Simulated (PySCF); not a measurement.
Gas-phase reaction: Sn₂O₂ + 4 HO₂ ⇌ 2 Sn(OH)₂ + 6 O

Computed with PySCF and rigid-rotor harmonic-oscillator thermochemistry at 1 bar. † marks an energy on the PBE0/def2-TZVP geometry and frequencies; other levels use their own. MP2 freezes the core. Open shells (unrestricted): HO₂ (multiplicity 2), O (multiplicity 3); the rest are closed-shell singlets. Spin-orbit splitting is ignored; it lowers the true energy and changes the entropy of O. Sn: scalar-relativistic def2 core potential, no spin-orbit coupling. Sn₂O₂, Sn(OH)₂: computed as isolated molecules; such fragments, hydroxides, amides, oligomers or adducts are transient or little studied in the gas. MP2 isn't extrapolated to the basis-set limit.

PBE0/def2-TZVP gives ΔH°(298 K) = 978 kJ.

**Question.** What do MP2/def2-SVP†, M06-2X/def2-TZVP†, BLYP/def2-TZVP† give?

**Answer.** MP2/def2-SVP†: 789 kJ; M06-2X/def2-TZVP†: 918 kJ; BLYP/def2-TZVP†: 1120 kJ. For scale, ΔH°(298 K) is 978 kJ at this level, 966 kJ at ωB97M-V/def2-TZVP†, and runs from -185 to 2650 kJ over the 18 levels computed († marks an energy on the PBE0/def2-TZVP geometry).
